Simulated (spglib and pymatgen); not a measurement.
# YPt₃ in Pm-3m

```cif
data_Pt3Y
_chemical_formula_sum 'Y1 Pt3'
_space_group_name_H-M_alt 'Pm-3m'
_space_group_IT_number 221
_space_group_name_Hall '-P 4 2 3'
_cell_length_a 4.10036
_cell_length_b 4.10036
_cell_length_c 4.10036
_cell_angle_alpha 90.000
_cell_angle_beta 90.000
_cell_angle_gamma 90.000
loop_
_atom_site_label
_atom_site_type_symbol
_atom_site_symmetry_multiplicity
_atom_site_Wyckoff_symbol
_atom_site_fract_x
_atom_site_fract_y
_atom_site_fract_z
_atom_site_occupancy
Y1 Y 1 a 0.00000 0.00000 0.00000 1
Pt1 Pt 3 c 0.00000 0.50000 0.50000 1
```

**Question.** Describe the stacking of atomic layers parallel to (001) and the surface mesh of an ideal cut.

**Answer.** Surface mesh 4.100 Å × 4.100 Å, angle 90.0°, area 16.81 Å². The stacking repeats (up to a lateral shift) every 4.100 Å. Layers (atoms within 0.1 Å grouped), per mesh:

```tsv
layer	height (Å)	atoms	gap to next (Å)
1	0.00	Pt2	2.05
2	2.05	Pt Y	2.05
```

The structure is the DFT-relaxed one (GGA, GGA+U or r2SCAN) of Materials Project entry mp-2403. Worked out with spglib and pymatgen to 0.01 Å.
